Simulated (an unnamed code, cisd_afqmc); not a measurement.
Species: CCl₂F₂, charge 0, singlet. CCl2F2 (dichloro(difluoro)methane, SMILES FC(F)(Cl)Cl).
B3LYP-D3(BJ)/def2-TZVP minimum from the unnamed code:
```xyz
5

F     -0.0877    -1.1728    -1.0237
C     -0.0347    -0.3382     0.0162
F     -0.1415    -1.0638     1.1311
Cl    -1.3925     0.7991    -0.0751
Cl     1.5261     0.5043     0.0126
```

Atomisation energy term by term, kcal/mol (programs: unnamed code, cisd_afqmc). UHF or UKS for unpaired electrons; spin-orbit terms are left out. Correlated methods leave the cores frozen. Rows without X2C or -DK are non-relativistic. The Monte Carlo rows (phaseless AFQMC, CISD trial, step 0.005/hartree) carry one-sigma bars that omit the constraint's bias. Outlying blocks are dropped, and bars are widened where a walk drifts. Over all cases where full CI ran beside it in this data, AFQMC minus full CI had a median of +0.1 mEh and passed +0.4 mEh in a tenth of the cases. CBS(X,Y): correlation extrapolated as X^-3, Hartree-Fock from the larger set (Q,5: extrapolated as (X+1)exp(-9√X)). A bracket is a step between two methods taken in the basis named. '+ core + X2C': CCSD(T) terms for core correlation (cc-pwCVTZ, 1s frozen past Ne) and scalar relativity (cc-pVTZ-DK).

```
term                                       basis  kcal/mol
------------------  ----------------------------  --------
Hartree-Fock        CBS(cc-pV(Q+d)Z,cc-pV(5+d)Z)    241.59
CCSD correlation    CBS(cc-pV(Q+d)Z,cc-pV(5+d)Z)    135.01
(T)                 CBS(cc-pV(Q+d)Z,cc-pV(5+d)Z)     15.20
CCSDT(Q) - CCSD(T)                   cc-pV(D+d)Z      0.67
core correlation                       cc-pwCVTZ      1.40
scalar relativity                X2C, cc-pVTZ-DK     -0.74
sum: De                                              393.1
```

The step beyond CCSD(T) by other levels: AFQMC/CISD in cc-pV(T+d)Z 0.96 ± 0.29 kcal/mol.
